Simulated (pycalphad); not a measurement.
**Effect of Al content in Mg-Al-Mn**

Source of the numbers: pycalphad with the COST 507 light-alloy database (1999); pressure 1 atm. No gas phase is included, though pure Mg would boil below 1114 °C. These are 1990s assessments: newer ones move some temperatures and phases. Amounts are mole fractions of atoms.

| alloy | liquidus (°C) | first solid | solidus (°C) | phases at 277 °C |
|---|---|---|---|---|
| Mg-3.63Al-3.8Mn (at.%) | 1104 | hcp | 627 | hcp 0.93, AL8MN5_D810 0.06, β-Mn 0.01 |
| Mg-5.44Al-3.8Mn (at.%) | 1114 | hcp | 616 | hcp 0.91, AL8MN5_D810 0.09 |
| Mg-7.26Al-3.8Mn (at.%) | 1111 | hcp | 590 | hcp 0.89, AL8MN5_D810 0.06, AL11MN4 0.04 |
| Mg-14.52Al-3.8Mn (at.%) | 1069 | hcp | 544 | hcp 0.85, AL11MN4 0.13, AL4MN 0.02 |
| Mg-21.78Al-3.8Mn (at.%) | 1027 | hcp | 436 | hcp 0.74, AL4MN 0.19, ALMG_GAMMA 0.07 |

Database names, with the compositions (at.%) that they take in these runs: AL8MN5_D810: Al 49-59 Mn 41-51; AL11MN4: Al 73 Mn 27; AL4MN: Al 80 Mn 20; ALMG_GAMMA: Mg 59 Al 40.
